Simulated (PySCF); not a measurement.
**A small calculation by hand: chemical shift, span and skew from a shielding tensor**

CH6AlAsO, SMILES C[O][AlH][AsH2]. Atoms are numbered in the order given.

```xyz
10

Al    -0.9178    -0.3366     0.0509
As     0.7803     1.3081     0.4673
H      1.7675     0.2329     0.8888
H      0.2696     1.5303     1.8830
H     -2.4352    -0.1880     0.4889
O     -0.4442    -1.7053    -0.8378
C     -1.0423    -2.8588    -1.3540
H     -0.9183    -2.8996    -2.4507
H     -0.5675    -3.7620    -0.9313
H     -2.1260    -2.9106    -1.1333
```

Geometry optimised at ωB97X-D3(BJ)/def2-SVP. The structure was generated by enumeration; whether it is a known compound was not checked. The values are those of a single conformer.

GIAO shieldings from PySCF with B3LYP/pcSseg-1, non-relativistic, no solvent. The symmetric part of the tensor of C7 has the principal values 91.6, 97.8, 176.5 ppm. The same nucleus in TMS has σ = 181.3 ppm at this level (PySCF, at its B3LYP-D3(BJ)/def2-TZVP geometry).

Question: Work out the isotropic shielding, the ¹³C shift against TMS, the span and the skew.

Answer: 
σ(iso) = (σ11 + σ22 + σ33)/3 = 122.0 ppm. δ = σ(ref) − σ(iso) = 181.3 − (122.0) = 59.3 ppm.
Span Ω = σ33 − σ11 = 84.9 ppm. Skew κ = 3(σ(iso) − σ22)/Ω = 0.85. Tumbling in solution averages the tensor to δ; in a static solid the shielding alone would spread this spin-1/2 line over Ω.
